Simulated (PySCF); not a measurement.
Gas-phase reaction: GeH₂ + 2 GeH₃ → Ge₃H₈

Computed with PySCF and rigid-rotor harmonic-oscillator thermochemistry at 1 bar. † marks an energy on the PBE0/def2-TZVP geometry and frequencies. MP2 and CCSD(T) freeze the core. Open shells (unrestricted): GeH₃ (multiplicity 2); the rest are closed-shell singlets. Ge: all electrons, no relativistic terms. GeH₂, GeH₃: computed as isolated molecules; such fragments, hydroxides, amides, oligomers or adducts are transient or little studied in the gas. MP2 isn't extrapolated to the basis-set limit. CCSD(T) isn't extrapolated to the basis-set limit.

CCSD(T)/def2-SVP† gives ΔH°(298 K) = -458 kJ.

What do MP2/def2-SVP†, MP2/def2-TZVPP†, PBE0/def2-QZVP† give?

MP2/def2-SVP†: -481 kJ; MP2/def2-TZVPP†: -516 kJ; PBE0/def2-QZVP†: -480 kJ. For scale, ΔH°(298 K) is -458 kJ at this level, -475 kJ at ωB97M-V/def2-TZVP†, and runs from -562 to -364 kJ over the 18 levels computed.
